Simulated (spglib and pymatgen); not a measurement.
```cif
data_B16Er4Ni4
_chemical_formula_sum 'Er4 Ni4 B16'
_space_group_name_H-M_alt 'Pbam'
_space_group_IT_number 55
_space_group_name_Hall '-P 2 2ab'
_cell_length_a 5.84312
_cell_length_b 11.32834
_cell_length_c 3.36274
_cell_angle_alpha 90.000
_cell_angle_beta 90.000
_cell_angle_gamma 90.000
loop_
_atom_site_label
_atom_site_type_symbol
_atom_site_symmetry_multiplicity
_atom_site_Wyckoff_symbol
_atom_site_fract_x
_atom_site_fract_y
_atom_site_fract_z
_atom_site_occupancy
Er1 Er 4 g 0.12721 0.34992 0.00000 1
Ni1 Ni 4 g 0.13375 0.08807 0.00000 1
B1 B 4 h 0.28473 0.18490 0.50000 1
B2 B 4 h 0.36252 0.03318 0.50000 1
B3 B 4 h 0.38659 0.45284 0.50000 1
B4 B 4 h 0.47901 0.30876 0.50000 1
```

Question: List the strongest reflections for Cu Kα radiation (λ = 1.54184 Å).

Answer: Simulated powder pattern, Cu Kα, λ = 1.54184 Å (kinematic, ideal powder, no thermal factors, no anomalous dispersion; the 30 strongest lines at most, above 1 %, up to 2θ = 90°):

| 2θ (°) | d (Å) | I/Imax (%) | hkl |
|---|---|---|---|
| 17.07 | 5.193 | 9.8 | (110) |
| 21.85 | 4.067 | 33 | (120) |
| 26.51 | 3.363 | 100 | (001) |
| 28.14 | 3.171 | 45 | (130) |
| 31.59 | 2.832 | 46 | (040) |
| 31.63 | 2.829 | 85 | (210) |
| 34.61 | 2.592 | 30 | (121) |
| 35.22 | 2.549 | 26 | (140) |
| 38.98 | 2.311 | 22 | (230) |
| 39.04 | 2.307 | 49 | (131) |
| 41.70 | 2.166 | 52 | (041) |
| 41.72 | 2.165 | 100 | (211) |
| 44.61 | 2.031 | 35 | (141) |
| 47.76 | 1.904 | 32 | (231) |
| 51.01 | 1.790 | 21 | (250) |
| 52.89 | 1.731 | 11 | (330) |
| 54.58 | 1.681 | 24 | (002) |
| 58.39 | 1.580 | 22 | (251) |
| 59.25 | 1.560 | 12 | (170) |
| 60.12 | 1.539 | 12 | (331) |
| 62.52 | 1.486 | 10 | (132) |
| 63.71 | 1.461 | 12 | (400) |
| 64.45 | 1.446 | 12 | (042) |
| 64.47 | 1.445 | 23 | (212) |
| 66.03 | 1.415 | 15 | (171) |
| 70.25 | 1.340 | 17 | (401) |
| 74.50 | 1.274 | 15 | (181) |
| 77.95 | 1.226 | 13 | (252) |
| 79.07 | 1.211 | 15 | (441) |
| 82.66 | 1.167 | 11 | (371) |

The structure is the DFT-relaxed one (GGA, GGA+U or r2SCAN) of Materials Project entry mp-1192068. Analysis: spglib and pymatgen, 0.01 Å.
